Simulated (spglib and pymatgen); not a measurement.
Space group P4₁2₁2 (No. 92); a = b = 7.5979 Å, c = 12.4006 Å, α = β = γ = 90.00°

| atom | site | symmetry | x | y | z |
|---|---|---|---|---|---|
| Ho | 8b | 1 | 0.2499 | 0.4991 | 0.3722 |
| Ag | 8b | 1 | 0.0157 | 0.7403 | 0.0639 |
| S | 8b | 1 | 0.7268 | 0.0233 | 0.1578 |
| S | 8b | 1 | 0.2692 | 0.4810 | 0.1515 |

The cell is strained by +2 % along [111]; perpendicular directions and fractional coordinates are kept.

Question: What space group results, and how do the sites split?

Answer: Monoclinic, point group 2 (order 2, from 8), Pearson symbol mS64. Sites in one of the equivalent settings:

Space group C2 (No. 5); a = 10.838 Å, b = 10.745 Å, c = 12.543 Å, α = γ = 90.00°, β = 91.12°

```
atom  site  symmetry       x       y       z
----  ----  --------  ------  ------  ------
Ho      4c         1  0.1246  0.1255  0.8723
Ho      4c         1  0.3745  0.1246  0.1222
Ho      4c         1  0.3754  0.3745  0.3723
Ho      4c         1  0.1255  0.3754  0.6223
Ag      4c         1  0.3623  0.1220  0.5639
Ag      4c         1  0.1220  0.1377  0.3139
Ag      4c         1  0.1377  0.3780  0.0639
Ag      4c         1  0.1220  0.8623  0.1861
S       4c         1  0.1482  0.3751  0.8422
S       4c         1  0.1249  0.1482  0.0922
S       4c         1  0.3518  0.1249  0.3422
S       4c         1  0.3751  0.3518  0.5922
S       4c         1  0.3941  0.3751  0.1515
S       4c         1  0.1249  0.6059  0.0985
S       4c         1  0.1059  0.1249  0.6515
S       4c         1  0.1249  0.3941  0.4015
```

Coordinates from mp-18262 of the Materials Project (computed, not measured). By spglib and pymatgen, symprec 0.01 Å.
